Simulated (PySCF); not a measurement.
Gas-phase reaction: 2 WF4NH + 2 F2 → 2 WF6 + H2 + 2 N

Energies from PySCF, thermal terms from the rigid-rotor harmonic-oscillator model, ideal gas at 1 bar. † marks an energy on the PBE0/def2-TZVP geometry and frequencies; other levels use their own. MP2 freezes the core. Open shells (unrestricted): N (multiplicity 4); the rest are closed-shell singlets. W: scalar-relativistic def2 core potential, no spin-orbit coupling. WF4NH: computed as isolated molecules; such fragments, hydroxides, amides, oligomers or adducts are transient or little studied in the gas. MP2 isn't extrapolated to the basis-set limit; its ΔH°(298 K) is -309.5 kJ in def2-SVP and -257.4 kJ in def2-TZVPP. The harmonic model lacks anharmonicity and excited electronic states, which grow with temperature; levels with a mode under 35 cm⁻¹ are left out. Soft modes under 120 cm⁻¹ make the harmonic entropy rough for WF4NH.

ΔH° and ΔS° at 298 K: BLYP/def2-TZVP† -210 kJ, 44 J/K; MP2/def2-SVP† -310 kJ, 44 J/K; MP2/def2-TZVPP† -257 kJ, 44 J/K; PBE/def2-SVP -188 kJ, 49 J/K; PBE0/def2-QZVP† -270 kJ, 44 J/K; PBE0/def2-TZVP -261 kJ, 44 J/K.

**Question.** With the heat capacities included, give log10 K (1 bar) at 600, 800, 1000, 1400, 2000 K from BLYP/def2-TZVP†, MP2/def2-SVP†, MP2/def2-TZVPP†, PBE/def2-SVP, PBE0/def2-QZVP†, PBE0/def2-TZVP.

**Answer.** 
```csv
T (K),BLYP/def2-TZVP†,MP2/def2-SVP†,MP2/def2-TZVPP†,PBE/def2-SVP,PBE0/def2-QZVP†,PBE0/def2-TZVP
600,20.9,29.5,25.0,19.2,26.1,25.3
800,16.5,23.0,19.6,15.3,20.5,19.8
1000,13.9,19.1,16.4,13.0,17.1,16.6
1400,11.0,14.8,12.8,10.5,13.3,13.0
2000,8.9,11.5,10.2,8.6,10.5,10.3
```
